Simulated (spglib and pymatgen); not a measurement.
# K₂Pb₃C₃O₉F₂: one structure

K2Pb3C3O9F2: hexagonal, a = 5.3761 Å, b = 5.3761 Å, c = 23.6209 Å, α = 90.00°, β = 90.00°, γ = 120.00°.

Give the spacings of the planes (-2 0 3) and (3 -2 2) and the angle between them.

d(-2 0 3) = 2.232 Å, d(3 -2 2) = 1.741 Å, angle between normals 132.5°; both lie in the zone [6 13 4].

Compute d for (2 3 -2) and (111) and their interplanar angle.

d(2 3 -2) = 1.064 Å, d(111) = 2.671 Å, angle between normals 13.4°; both lie in the zone [5 -4 -1].

Give the spacings of the planes (001) and (331) and the angle between them.

d(001) = 23.621 Å, d(331) = 0.895 Å, angle between normals 87.8°; both lie in the zone [-1 1 0].

Structure: Materials Project mp-1194624, relaxed with DFT. Worked out with spglib and pymatgen to 0.01 Å.
